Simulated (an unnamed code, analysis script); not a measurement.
# Stoner picture of CaMn2P2

Wanted: E(M), the field that holds each moment, and the spin susceptibility of CaMn2P2.

Calculated with the unnamed code; PBE, PAW set soft_2.

## (1) The starting structure

The structure is trigonal, space group P-3m1 (No. 164). Conventional cell: a = 3.795 Å, b = 3.795 Å, c = 6.782 Å, α = 90.00°, β = 90.00°, γ = 120.00°. Nearest to Ca lie 6 P at 2.91 Å. Nearest to Mn lie 4 P at 2.27 to 2.30 Å. Nearest to P lie 4 Mn at 2.27 to 2.30 Å and 3 Ca at 2.91 Å. Farther neighbours are not listed.

The cell comes from the Materials Project, a database of computed structures, and the real compound, where it exists, may take another one.

The cell of this run holds 5 atoms, 2 of them with a starting moment; values «a cell» refer to the cell of the run in question.

## (2) The collinear state

A collinear run comes first: it shows whether moments survive, and how large they are.

The input, input.yaml:

```yaml
crystal:
  lattice:
    - [3.7945547274, 0.0, 0.0]
    - [-1.8972773637, 3.28618079, 0.0]
    - [0.0, 0.0, 6.781744]
  atoms:
    - { symbol: Ca, position: [0.0, 0.0, 0.0] }
    - { symbol: Mn, position: [0.33333333, 0.66666667, 0.61665], spin: 3.5 }
    - { symbol: Mn, position: [0.66666667, 0.33333333, 0.38335], spin: 3.5 }
    - { symbol: P, position: [0.66666667, 0.33333333, 0.718005] }
    - { symbol: P, position: [0.33333333, 0.66666667, 0.281995] }
magnetization:
  spin_polarized: true
kpoints:
  mp_grid: { grid: [10, 10, 6] }
hamiltonian:
  xc: pbe
scf:
  occupations: { method: fermi_dirac, width: 0.05 }
  max_iter: 120
  convergence: { dr2_threshold: 1.0e-08 }
output:
  write_density: true
  write_potential: true
  elf: true
  volumetric_format: npy
```

Command:

```
> dft run input.yaml --threads 1 --pin off --max-ram 2560MiB --backend cpu --events-out ev --progress --plain --runs-dir out
```

Numbers of over 12 decimals in the logs are rounded to 6 here.

The log of the run:

```text
Engine: dft, aarch64-unknown-linux-gnu
Pseudopotentials: kind: paw
Pseudopotential: Ca, paw, valence charge 10, recommended cutoff 420 eV (normal), Ca.paw
Pseudopotential: Mn, paw, valence charge 15, recommended cutoff 420 eV (normal), Mn.paw
Pseudopotential: P, paw, valence charge 5, recommended cutoff 420 eV (normal), P.paw
Functional definition: PBE
  parameter kappa = 0.804
  parameter beta = 0.066725
  exchange = pbe_x(kappa = kappa, mu = beta*pi^2/3)
  correlation = pbe_c(beta = beta)
Crystal: 5 atoms, lattice volume = 84.566 Å³
Basis set: ecut = 420 eV, 1643 PW (Γ)
Bands: 35, of which v1, the nominal top of the filled ones, is band 25 counted from 1 (24 counted from 0)
Symmetry: 12 space group operations
Space group: P-3m1 (ITA 164), of the structure as read, at distance tolerance 4.4e-5 Å
Magnetic group: BNS 164.85 (UNI 1315), of the structure as read, at distance tolerance 4.4e-5 Å
k-points: 72 of 600
Non-local potential: Ca, projectors of the file, l = 0: 3, l = 1: 2, l = 2: 2
Non-local potential: Mn, projectors of the file, l = 0: 3, l = 1: 2, l = 2: 3, l = 3: 1
Non-local potential: P, projectors of the file, l = 0: 2, l = 1: 2, l = 2: 2
PAW form: soft (Blöchl's): semilocal exchange-correlation on the pseudo side does not see the compensation charge
PAW one-centre angular grid: Ca, 110 points (default); XC on 64 Gauss nodes
PAW one-centre angular grid: Mn, 590 points (default); XC on 64 Gauss nodes
PAW one-centre angular grid: P, 110 points (default); XC on 64 Gauss nodes
Initial density: superposition of atomic densities (chi_scale 0.1, normalization cell, long waves kept (reshape's long-wave potential 0.13 eV rms))
Starting moments: Σ|m| = 7 μB on 2 of 5 sites
Initial wavefunctions: pseudopotential atomic-orbital guess
Functional: x = pbe(κ = 0.804, μ = 0.219515), c = pbe(β = 0.066725)
SCF iter   1: F=—  HF=-11130.893231 eV  |F-HF|=—  |Δ(HF+E_count)|=         —  Δρ=1.07e-1 (↑1.07e-1 ↓5.04e-2)  dr2=1.07e1  dr2_m=4.23e0  M=3.751 μB ∫|m|=4.322 μB  β_m=0.30  ethr=3.10e-3  ⟨swp⟩=9.8  Hψ=27115  notcnv=0  defer=1
Mixer restart at iter 1: flushing history
preconditioner: auto → Kerker (q_TF=auto, 2.500 Å⁻¹)  [metal: Δε(μ)=0.010 eV  Ē_g=6.355 eV  σ=0.050 eV  W_gap=0.05  n_scr=22 (ndim 8)  ℏωp=20.6 eV  f_vac=0.000  D(μ)=3.35/eV (n_scr^D=34)]
spin=Collinear: Kerker preconditioning applied to the charge; magnetization (m = ρ↑ − ρ↓) channel mixes plain (no charge-response kernel on spin).
SCF iter   2: F=—  HF=-11128.104901 eV  |F-HF|=—  |Δ(HF+E_count)|=    2.79e0  Δρ=4.12e-2 (↑3.92e-2 ↓4.12e-2)  dr2=2.20e0  dr2_m=1.07e0  M=4.216 μB ∫|m|=4.792 μB  β_m=0.40  ethr=3.10e-3  ⟨swp⟩=3.6  Hψ=10256  notcnv=0  defer=336
SCF iter   3: F=—  HF=-11128.663774 eV  |F-HF|=—  |Δ(HF+E_count)|=   5.59e-1  Δρ=2.72e-2 (↑1.86e-2 ↓2.72e-2)  dr2=4.83e-1  dr2_m=3.51e-1  M=4.125 μB ∫|m|=4.688 μB  β_m=0.62  ethr=3.10e-3  ⟨swp⟩=2.9  Hψ=7387  notcnv=0  defer=340
SCF iter   4: F=—  HF=-11129.435570 eV  |F-HF|=—  |Δ(HF+E_count)|=   7.72e-1  Δρ=7.22e-3 (↑4.42e-3 ↓7.22e-3)  dr2=2.71e-1  dr2_m=4.19e-3  M=3.937 μB ∫|m|=4.489 μB  β_m=0.80  ethr=9.65e-4  ⟨swp⟩=3.4  Hψ=9314  notcnv=0  defer=328
SCF iter   5: F=—  HF=-11129.385983 eV  |F-HF|=—  |Δ(HF+E_count)|=         —  Δρ=4.28e-3 (↑4.28e-3 ↓2.18e-3)  dr2=2.66e-2  dr2_m=1.29e-3  M=3.852 μB ∫|m|=4.381 μB  β_m=0.80  ethr=5.42e-4  ⟨swp⟩=3.0  Hψ=8286  notcnv=0  defer=354
Mixer restart at iter 5: flushing history
SCF iter   6: F=—  HF=-11129.399993 eV  |F-HF|=—  |Δ(HF+E_count)|=   1.40e-2  Δρ=2.66e-3 (↑2.66e-3 ↓7.75e-4)  dr2=6.73e-3  dr2_m=1.58e-3  M=3.903 μB ∫|m|=4.429 μB  β_m=0.70  ethr=5.33e-5  ⟨swp⟩=2.1  Hψ=9723  notcnv=0  defer=362
SCF iter   7: F=—  HF=-11129.396794 eV  |F-HF|=—  |Δ(HF+E_count)|=   3.20e-3  Δρ=1.43e-3 (↑1.43e-3 ↓1.07e-3)  dr2=4.73e-3  dr2_m=3.84e-5  M=3.879 μB ∫|m|=4.405 μB  β_m=0.73  ethr=1.35e-5  ⟨swp⟩=2.0  Hψ=9427  notcnv=0  defer=361
SCF iter   8: F=—  HF=-11129.397869 eV  |F-HF|=—  |Δ(HF+E_count)|=   1.08e-3  Δρ=4.31e-4 (↑3.87e-4 ↓4.31e-4)  dr2=6.40e-4  dr2_m=2.13e-6  M=3.892 μB ∫|m|=4.418 μB  β_m=0.87  ethr=9.47e-6  ⟨swp⟩=2.0  Hψ=7122  notcnv=0  defer=361
SCF iter   9: F=—  HF=-11129.397990 eV  |F-HF|=—  |Δ(HF+E_count)|=   1.20e-4  Δρ=1.70e-4 (↑1.70e-4 ↓1.13e-4)  dr2=7.02e-5  dr2_m=6.52e-6  M=3.899 μB ∫|m|=4.425 μB  β_m=0.93  ethr=1.28e-6  ⟨swp⟩=2.0  Hψ=6656  notcnv=0  defer=362
SCF iter  10: F=—  HF=-11129.398002 eV  |F-HF|=—  |Δ(HF+E_count)|=   1.21e-5  Δρ=7.09e-5 (↑7.09e-5 ↓4.60e-5)  dr2=1.50e-5  dr2_m=8.06e-7  M=3.899 μB ∫|m|=4.426 μB  β_m=0.97  ethr=1.40e-7  ⟨swp⟩=1.8  Hψ=5919  notcnv=0  defer=362
SCF iter  11: F=—  HF=-11129.398004 eV  |F-HF|=—  |Δ(HF+E_count)|=   2.11e-6  Δρ=3.05e-5 (↑3.05e-5 ↓1.40e-5)  dr2=2.07e-6  dr2_m=7.29e-8  M=3.899 μB ∫|m|=4.426 μB  β_m=0.98  ethr=3.00e-8  ⟨swp⟩=2.0  Hψ=6616  notcnv=0  defer=362
SCF iter  12: F=—  HF=-11129.398004 eV  |F-HF|=—  |Δ(HF+E_count)|=   6.85e-8  Δρ=9.09e-6 (↑9.09e-6 ↓4.49e-6)  dr2=2.16e-7  dr2_m=5.09e-9  M=3.899 μB ∫|m|=4.426 μB  β_m=0.99  ethr=4.14e-9  ⟨swp⟩=2.2  Hψ=6368  notcnv=0  defer=362
SCF iter  13: F=—  HF=-11129.398004 eV  |F-HF|=—  |Δ(HF+E_count)|=   8.46e-9  Δρ=2.15e-6 (↑2.15e-6 ↓1.33e-6)  dr2=1.34e-8  dr2_m=1.61e-10  M=3.899 μB ∫|m|=4.426 μB  β_m=1.00  ethr=4.32e-10  ⟨swp⟩=2.2  Hψ=6223  notcnv=0  defer=362
SCF iter  14: F=—  HF=-11129.398004 eV  |F-HF|=—  |Δ(HF+E_count)|=  8.26e-10  Δρ=1.98e-7 (↑1.98e-7 ↓1.88e-7)  dr2=1.23e-10  dr2_m=1.16e-12  M=3.899 μB ∫|m|=4.426 μB  β_m=1.00  ethr=2.69e-11  ⟨swp⟩=2.1  Hψ=6693  notcnv=0  defer=362
SCF iter  15: F=-11129.398004 eV  HF=-11129.398004 eV  |F-HF|=3.11e-10  |Δ(HF+E_count)|=  7.28e-11  Δρ=3.31e-7 (↑3.31e-7 ↓2.26e-7)  dr2=3.37e-10  dr2_m=2.40e-12  M=3.899 μB ∫|m|=4.426 μB  ethr=1.00e-12  ⟨swp⟩=9.0  Hψ=21126  notcnv=0
SCF 1 converged in 15 iterations: F = -11129.398004 eV  dr2 = 3.37e-10
  greatest PAW one-centre occupation: 1.000 electrons in one spin orbital (limit 2), on the Mn atom at site 2 (counted from 0), in its partial waves of l = 1
SCF converged after 15 iterations
Magnetization: 3.8994 μB (26.9497 up, 23.0503 down)
Absolute magnetization: 4.4283 μB (∫|ρ↑−ρ↓|, with the PAW one-centre terms)
Spin contamination: 0.1347 ħ² per cell (⟨S²⟩ above its minimum at these occupations)
Per-site moments (μB) at R_I (Å): [(-0.00275605, 1.199580), (1.877053, 0.936187122057), (1.877053, 0.936187), (-0.078995, 0.936187), (-0.078995, 0.936187122057)]
Free energy (F): -11129.398004 eV
Harris-Foulkes:  -11129.398004 eV  (|F-HF|=3.11e-10)
Internal energy: -11129.371988 eV  (E = F + TS)
E sigma→0 (E₀):  -11129.384996 eV
Entropy (-TS):   -0.026015 eV (-5.203 meV/atom)
Fermi energy:    11.070757 eV
--- Per-component energies (eV) ---
  E_band       = -646.548716
  E_kinetic    = 1038.695274
  E_local      = -6185.028257  (includes V_loc(G=0)·N_el)
  E_nonlocal   = 613.563734
  E_hartree    = 2576.769194
  E_xc         = -491.730330
  E_vxc        = -589.325257  (∫ρ·V_xc dr)
  E_paw        = -4597.605608  (= ΣΔE_a)
  E_vpaw       = -677.990933  (= ΣTr[D̂ρ^β])
  E_aug_tail   = -0.000020  (compensation charges beyond the density's cutoff)
  E_ewald      = -4084.035975
  E_smearing   = -0.026015  (= −TS)
  E_closure    = 0.000000  (closes the sum)
  Σ components = -11129.398004   (vs F -11129.398004, Δ=0.00e0)
--- Band table (eV; the first three rows and the last of 144) ---
  k-point 0 ↑: bands = [... 21 lower, 9.1352, 9.8201, 10.3088, 10.3088, 12.4675, 12.4675, 13.0833, 13.4696, ... 6 higher]
  k-point 1 ↑: bands = [... 21 lower, 9.1575, 9.8179, 10.2876, 10.2876, 12.4160, 12.4901, 12.4901, 13.6373, ... 6 higher]
  k-point 2 ↑: bands = [... 21 lower, 9.2038, 9.8165, 10.2444, 10.2444, 11.8038, 12.5479, 12.5479, 13.3501, ... 6 higher]
  k-point 71 ↓: bands = [... 21 lower, 10.3155, 10.5703, 10.7961, 11.4135, 11.9802, 12.0625, 12.7197, 12.8847, ... 6 higher]
```

Run time: 48 s. Hardware: 1 thread of Arm Neoverse V1, shared host; peak memory 0.56 GiB.

Reading the cycles: dr2 is the Hartree energy of the density residual (eV), the measure of convergence; HF is the Harris–Foulkes estimate of the energy, which meets the free energy F at convergence.

Spin moment in the atom's sphere by atom:

| atom | spin moment in the atom's sphere (μB) |
| --- | --- |
| Ca1 | 0.00 |
| Mn2 | 1.88 |
| Mn3 | 1.88 |
| P4 | -0.08 |
| P5 | -0.08 |

Tables count atoms from 1; parts of the log count from 0.

The run ends ferromagnetic, with a net moment of 3.90 μB a cell. Only this order was typed.

Spin density in the ac plane at fractional y = 0.333, with atoms of Mn and P within 0.2 Å of it.

Values in e/Å³, 24 rows by 14 columns, each cell a mean:
```
0.0 0.0 0.0 0.0 0.0 0.0 0.0 0.0 0.0 0.0 0.0 0.0 0.0 0.0
0.0 0.0 0.0 0.0 0.0 0.0 0.0 0.0 0.0 0.0 0.0 0.0 0.0 0.0
0.0 0.0 0.0 0.0 0.0 0.0 0.0 0.0 0.0 0.0 0.0 0.0 0.0 0.0
0.0 0.0 0.0 0.0 0.0 0.0 0.0 0.0 0.0 0.0 0.0 0.0 0.0 0.0
0.0 0.0 0.0 0.0 0.0 0.0 0.0 0.0 0.0 0.0 0.0 0.0 0.0 0.0
0.0 0.0 0.0 0.0 0.0 0.0 0.0 0.0 0.0 0.0 0.0 0.0 0.0 0.0
0.0 0.0 0.0 0.0 0.0 0.0 0.0 0.0 0.0 0.0 0.0 0.0 0.0 0.0
0.0 0.0 0.1 0.1 0.0 0.0 0.0 0.0 0.0 0.0 0.0 0.0 0.0 0.0
0.0 0.1 0.1 0.1 0.0 0.0 0.0 0.0 0.0 0.0 0.0 0.0 0.0 0.0
0.0 0.0 0.1 0.1 0.0 0.0 0.0 0.0 0.0 0.0 0.0 0.0 0.0 0.0
0.0 0.0 0.0 0.0 0.0 0.0 0.0 0.0 0.0 0.1 0.0 0.0 0.0 0.0
0.0 0.0 0.0 0.0 0.0 0.0 0.0 0.0 0.1 0.2 0.1 0.1 0.0 0.0
0.0 0.0 0.0 0.0 0.0 0.0 0.1 0.2 0.5 0.8 0.6 0.2 0.1 0.0
0.0 0.0 0.0 0.0 0.0 0.0 0.1 0.4 1.3 2.2 1.8 0.7 0.2 0.1
0.0 0.0 0.0 0.0 0.0 0.1 0.2 0.7 2.1 3.4 2.8 1.1 0.3 0.1
0.0 0.0 0.0 0.0 0.0 0.0 0.1 0.4 1.2 2.0 1.6 0.6 0.2 0.1
0.0 0.0 0.0 0.0 0.0 0.0 0.1 0.1 0.4 0.7 0.5 0.2 0.1 0.0
0.0 0.0 0.0 0.0 0.0 0.0 0.0 0.1 0.1 0.2 0.1 0.1 0.0 0.0
0.0 0.0 0.0 0.0 0.0 0.0 0.0 0.0 0.0 0.1 0.0 0.0 0.0 0.0
0.0 0.0 0.0 0.0 0.0 0.0 0.0 0.0 0.0 0.0 0.0 0.0 0.0 0.0
0.0 0.0 0.0 0.0 0.0 0.0 0.0 0.0 0.0 0.0 0.0 0.0 0.0 0.0
0.0 0.0 0.0 0.0 0.0 0.0 0.0 0.0 0.0 0.0 0.0 0.0 0.0 0.0
0.0 0.0 0.0 0.0 0.0 0.0 0.0 0.0 0.0 0.0 0.0 0.0 0.0 0.0
0.0 0.0 0.0 0.0 0.0 0.0 0.0 0.0 0.0 0.0 0.0 0.0 0.0 0.0
```
Columns run along a (3.8 Å), rows up along c (6.8 Å). Atoms in or near the plane, at fractional coordinates: Mn at (0.67, 0.38), P at (0.67, 0.72).

Valence density in the ac plane at fractional y = 0.333, with atoms of Mn and P within 0.2 Å of it. It is the smooth field of the valence electrons, not physical close to the nuclei.

Ten steps, logarithmic in the rise over the least value, from '_' (0 e/Å³) to '@' (24 e/Å³), each cell a mean:
```
____________________________
____________________________
______________............__
____________..::::::::::....
..________..::::::::::::::..
..______....::::::....::::::
....__......::::..____::::::
............::::::....::::::
............::::::::::::::..
..............::::::::::....
..________......::::::::....
__________....::::----::....
__________..::--++****==::..
....____....::++%%@@%%**--..
............--**%%@@@@##==::
............::++##@@%%**--::
............::--++****==::..
................::::::......
............................
__......____________________
____________________________
____________________________
____________________________
____..______________________
```
Columns run along a (3.8 Å), rows up along c (6.8 Å). Atoms in or near the plane, at fractional coordinates: Mn at (0.67, 0.38), P at (0.67, 0.72).

ELF in the ac plane at fractional y = 0.333, with atoms of Mn and P within 0.2 Å of it. It is the smooth field of the valence electrons, not physical close to the nuclei.

Ten even steps from '_' (0.01) to '@' (0.88), each cell a mean:
```
__......____..::--====::..__
__________..::++**####++--..
....____..--**%%@@@@@@%%##==
==::....--**%%@@@@@@@@@@%%##
**--::--++##@@@@##++**%%@@%%
**==::--++%%@@##::____++@@%%
++--::::==##%%**..____==%%%%
==::....--**%%##::__..++%%##
--......::++##%%##++**%%%%**
::......::==**##%%%%%%####++
::......::--================
--::..::::--::::::::::::::--
----------::..::++**++--::::
--======--::::==##@@%%**::..
--++**++==::::++%%@@@@**--..
++******++--::==##%%%%++::::
**######**==::::==++++--::--
##########**--::........::++
##########**==::......::--++
++++++++++++==--::::::--==++
::::::::::------------------
..________....::::::::::....
__......______..........____
__..::..______....::....____
```
Columns run along a (3.8 Å), rows up along c (6.8 Å). Atoms in or near the plane, at fractional coordinates: Mn at (0.67, 0.38), P at (0.67, 0.72).

## (3) Denser mesh

Levels at the Fermi energy are partly filled, so moments and energy differences can hang on the k-mesh, and the state is solved again on a denser one.

input.yaml, the sections that differ from step 2:

```yaml
crystal:
  lattice:
    - [3.7945547274, 0.0, 0.0]
    - [-1.8972773637, 3.28618079, 0.0]
    - [0.0, 0.0, 6.781744]
  atoms:
    - { symbol: Ca, position: [0.0, 0.0, 0.0] }
    - { symbol: Mn, position: [0.33333333, 0.66666667, 0.61665], spin: 1.88 }
    - { symbol: Mn, position: [0.66666667, 0.33333333, 0.38335], spin: 1.88 }
    - { symbol: P, position: [0.66666667, 0.33333333, 0.718005] }
    - { symbol: P, position: [0.33333333, 0.66666667, 0.281995] }
kpoints:
  mp_grid: { grid: [12, 12, 6] }
basis:
  ecutwfc: 420.0
checkpoint:
  read: start
  write: ck
  compress: false
  write_wavefunctions: false
  write_every: 100000
# magnetization, hamiltonian, scf: as in step 2
# output: removed
```

Command:

```
> dft run input.yaml --threads 2 --pin off --max-ram 5120MiB --backend cpu --events-out ev --progress --plain --runs-dir out
```

The log of the run:

```text
[...]
Absolute magnetization: 4.4187 μB (∫|ρ↑−ρ↓|, with the PAW one-centre terms)
[...]
Per-site moments (μB) at R_I (Å): [(-0.0023338, 1.199580), (1.872414, 0.936187122057), (1.872414, 0.936187), (-0.078910, 0.936187), (-0.078910, 0.936187122057)]
Free energy (F): -11129.396958 eV
[...]
Internal energy: -11129.369570 eV  (E = F + TS)
E sigma→0 (E₀):  -11129.383264 eV
Entropy (-TS):   -0.027388 eV (-5.478 meV/atom)
Fermi energy:    11.071636 eV
[...]
[key lines of the parts left out:]
SCF converged after 7 iterations
Magnetization: 3.8896 μB (26.9448 up, 23.0552 down)
```

Elapsed: 17 s, on 2 threads; peak memory 0.63 GiB; 32 s of CPU time.

Spin moment in the atom's sphere by atom:

| atom | spin moment in the atom's sphere (μB) |
| --- | --- |
| Ca1 | 0.00 |
| Mn2 | 1.87 |
| Mn3 | 1.87 |
| P4 | -0.08 |
| P5 | -0.08 |

The run ends ferromagnetic, with a net moment of 3.89 μB a cell, against 3.90 μB on the first mesh.

## (4) The non-magnetic reference

The state without spin is the zero of E(M).

input.yaml, the sections that differ from step 3:

```yaml
crystal:
  lattice:
    - [3.7945547274, 0.0, 0.0]
    - [-1.8972773637, 3.28618079, 0.0]
    - [0.0, 0.0, 6.781744]
  atoms:
    - { symbol: Ca, position: [0.0, 0.0, 0.0] }
    - { symbol: Mn, position: [0.33333333, 0.66666667, 0.61665] }
    - { symbol: Mn, position: [0.66666667, 0.33333333, 0.38335] }
    - { symbol: P, position: [0.66666667, 0.33333333, 0.718005] }
    - { symbol: P, position: [0.33333333, 0.66666667, 0.281995] }
# kpoints, hamiltonian, scf, basis: as in step 3
# magnetization: removed
# checkpoint: removed
```

Command:

```
> dft run input.yaml --threads 1 --pin off --max-ram 2560MiB --backend cpu --events-out ev --progress --plain --runs-dir out
```

The log of the run:

```text
[...]
Crystal: 5 atoms, lattice volume = 84.566 Å³
Basis set: ecut = 420 eV, 1643 PW (Γ)
Bands: 30, of which v1, the nominal top of the filled ones, is band 25 counted from 1 (24 counted from 0)
Symmetry: 12 space group operations
[...]
k-points: 100 of 864
[...]
SCF iter   1: F=—  HF=-11129.010476 eV  |F-HF|=—  |Δ(HF+E_count)|=         —  Δρ=5.89e-3  dr2=3.89e-2  ethr=1.77e-3  ⟨swp⟩=9.1  Hψ=14920  notcnv=0
[...]
SCF iter   8: F=-11129.005123 eV  HF=-11129.005123 eV  |F-HF|=2.26e-9  |Δ(HF+E_count)|=   7.12e-8  Δρ=3.22e-6  dr2=9.60e-9  ethr=2.00e-11  ⟨swp⟩=2.0  Hψ=9907  notcnv=0
SCF 1 converged in 8 iterations: F = -11129.005123 eV  dr2 = 9.60e-9
[...]
SCF converged after 8 iterations
Free energy (F): -11129.005123 eV
[...]
Internal energy: -11128.942658 eV  (E = F + TS)
E sigma→0 (E₀):  -11128.973890 eV
Entropy (-TS):   -0.062465 eV (-12.493 meV/atom)
Fermi energy:    10.946330 eV
[...]
```

Wall time 13 s (1 thread); peak memory 0.45 GiB.

The free collinear run lies 392 meV below it.

## (5) Without spin, levels printed

input.yaml: that of step 4 with these lines changed.

```diff
@@ -21 +21,3 @@
   ecutwfc: 420.0
+output:
+  eigenvalues: true
```

The log of the run:

```text
[...]
Crystal: 5 atoms, lattice volume = 84.566 Å³
Basis set: ecut = 420 eV, 1643 PW (Γ)
Bands: 30, of which v1, the nominal top of the filled ones, is band 25 counted from 1 (24 counted from 0)
Symmetry: 12 space group operations
[...]
k-points: 100 of 864
[...]
--- Band table (eV; the first three rows and the last of 100) ---
  k-point 0: bands = [... 21 lower, 9.7805, 10.8045, 11.1137, 11.1137, 12.8988, 12.8988, 13.0888, 13.8159, ... 1 higher]
  k-point 1: bands = [... 21 lower, 9.8120, 10.8063, 11.0817, 11.0817, 12.6227, 12.8767, 12.8767, 14.0101, ... 1 higher]
  k-point 2: bands = [... 21 lower, 9.8789, 10.8211, 11.0166, 11.0166, 12.1262, 12.8223, 12.8223, 13.8322, ... 1 higher]
  k-point 99: bands = [... 21 lower, 9.4737, 10.1178, 10.1178, 10.4219, 11.0416, 11.0416, 11.9959, 11.9959, ... 1 higher]
[key lines of the parts left out:]
SCF converged after 8 iterations
Free energy (F): -11129.005123 eV
Fermi energy:    10.946330 eV
```

Wall time 13 s (1 thread); peak memory 0.45 GiB.

[end of part 1 of 2]

[Logs and program files are shortened in this print: banners, set-up blocks, solver, clock and traceback lines can be left out without a mark of their own.]

[Logs are printed without paths, hosts, clocks, repeated set-up lines and the standing remarks that a program may print on its own settings, such as how far it seeks lower states.]

[Hosts, paths, dates, database ids (printed as entryN), source tags and the programs' standing remarks are cut or masked in the printed files.]
